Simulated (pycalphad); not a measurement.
Effect of Zr content in Al-Zr

CALPHAD calculation (pycalphad, COST 507 light-alloy database (1999)), 1 atm. These are 1990s assessments: newer ones move some temperatures and phases. Amounts are mole fractions of atoms.

Q: One of these alloys has its liquidus at 1426 K, its solidus at 934 K, and holds fcc 0.93, AL3ZR 0.07 at 800 K. Which?
(A) Al-28.59Zr (wt.%)
(B) Al-35.73Zr (wt.%)
(C) Al-20.43Zr (wt.%)
(D) Al-5.711Zr (wt.%)
(E) Al-11.01Zr (wt.%)

A: D, Al-5.711Zr (wt.%). The others: Al-11.01Zr (wt.%), liquidus 1553, solidus 934; Al-20.43Zr (wt.%), liquidus 1688, solidus 934; Al-28.59Zr (wt.%), liquidus 1769, solidus 934; Al-35.73Zr (wt.%), liquidus 1824, solidus 934

Database names, with the compositions (at.%) that they take in these runs: AL3ZR: Al 75 Zr 25.
